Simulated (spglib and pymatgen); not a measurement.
Simulated powder pattern, Fe Kα, λ = 1.93735 Å (kinematic, ideal powder, no thermal factors, no anomalous dispersion; the 14 strongest lines at most, above 1 %, up to 2θ = 90°):

```csv
2θ (°),I/Imax (%)
23.91,34
32.48,13
33.20,52
33.52,100
36.14,52
40.73,35
43.80,9.5
52.20,9.8
54.80,11
58.35,14
62.33,10
66.33,21
72.72,10
83.68,11
```

Task: To which candidate does the pattern belong?
A. Ca2As2O7, C2/m (No. 12), a = 7.0683 Å, b = 9.3546 Å, c = 4.9261 Å, α = γ = 90.00°, β = 101.43°
B. Ba4As2O, I4/mmm (No. 139), a = b = 5.2021 Å, c = 17.4044 Å, α = β = γ = 90.00°
C. CaV2O6, C2/m (No. 12), a = 10.0526 Å, b = 3.6433 Å, c = 7.1380 Å, α = γ = 90.00°, β = 104.05°
D. Ca3SiO, Imma (No. 74), a = 6.6504 Å, b = 9.4098 Å, c = 6.6695 Å, α = β = γ = 90.00°

Result: A, Ca2As2O7, C2/m (No. 12), a = 7.0683 Å, b = 9.3546 Å, c = 4.9261 Å, α = γ = 90.00°, β = 101.43°

Other candidates: CaV2O6, DFT-relaxed, Materials Project mp-27624; Ba4As2O, DFT-relaxed, Materials Project mp-8300; Ca3SiO, DFT-relaxed, Materials Project mp-1205330.

The structure is the DFT-relaxed one (GGA, GGA+U or r2SCAN) of Materials Project entry mp-6929. Worked out with spglib and pymatgen to 0.01 Å.
